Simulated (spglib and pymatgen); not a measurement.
# Yb(SiPd)$_{2}$ structure problem

Space group I4/mmm (No. 139); a = b = 4.224 Å, c = 9.819 Å, α = β = γ = 90.00°

```json
[
 {"atom": "Yb", "site": "2a", "symmetry": "4/mmm", "x": "0.0000", "y": "0.0000", "z": "0.0000"},
 {"atom": "Si", "site": "4e", "symmetry": "4mm", "x": "0.0000", "y": "0.0000", "z": "0.3798"},
 {"atom": "Pd", "site": "4d", "symmetry": "-4m2", "x": "0.0000", "y": "0.5000", "z": "0.2500"}
]
```

Problem. List the spots of the zero-order Laue zone for the beam along [111].

Solution. one of each Friedel pair, out to 0.78 1/Å (kinematic intensities, thin crystal, no double diffraction; above 0.5 % of the strongest):

```json
[
 {"hkl": "1 0 -1", "g (1/Å)": "0.258", "d (Å)": "3.880", "I (%)": "2.8"},
 {"hkl": "0 1 -1", "g (1/Å)": "0.258", "d (Å)": "3.880", "I (%)": "2.8"},
 {"hkl": "1 -1 0", "g (1/Å)": "0.335", "d (Å)": "2.987", "I (%)": "1.3"},
 {"hkl": "1 1 -2", "g (1/Å)": "0.392", "d (Å)": "2.552", "I (%)": "100"},
 {"hkl": "2 0 -2", "g (1/Å)": "0.515", "d (Å)": "1.940", "I (%)": "3.6"},
 {"hkl": "0 2 -2", "g (1/Å)": "0.515", "d (Å)": "1.940", "I (%)": "3.6"},
 {"hkl": "2 -1 -1", "g (1/Å)": "0.539", "d (Å)": "1.855", "I (%)": "2.1"},
 {"hkl": "1 -2 1", "g (1/Å)": "0.539", "d (Å)": "1.855", "I (%)": "2.1"},
 {"hkl": "2 1 -3", "g (1/Å)": "0.611", "d (Å)": "1.636", "I (%)": "14"},
 {"hkl": "1 2 -3", "g (1/Å)": "0.611", "d (Å)": "1.636", "I (%)": "14"},
 {"hkl": "2 -2 0", "g (1/Å)": "0.670", "d (Å)": "1.493", "I (%)": "63"},
 {"hkl": "3 0 -3", "g (1/Å)": "0.773", "d (Å)": "1.293", "I (%)": "8.6"},
 {"hkl": "0 3 -3", "g (1/Å)": "0.773", "d (Å)": "1.293", "I (%)": "8.6"},
 {"hkl": "3 -1 -2", "g (1/Å)": "0.776", "d (Å)": "1.289", "I (%)": "32"},
 {"hkl": "1 -3 2", "g (1/Å)": "0.776", "d (Å)": "1.289", "I (%)": "32"},
 {"hkl": "2 2 -4", "g (1/Å)": "0.784", "d (Å)": "1.276", "I (%)": "18"}
]
```

The structure is the DFT-relaxed one (GGA, GGA+U or r2SCAN) of Materials Project entry mp-4633. (spglib and pymatgen; tolerance 0.01 Å.)
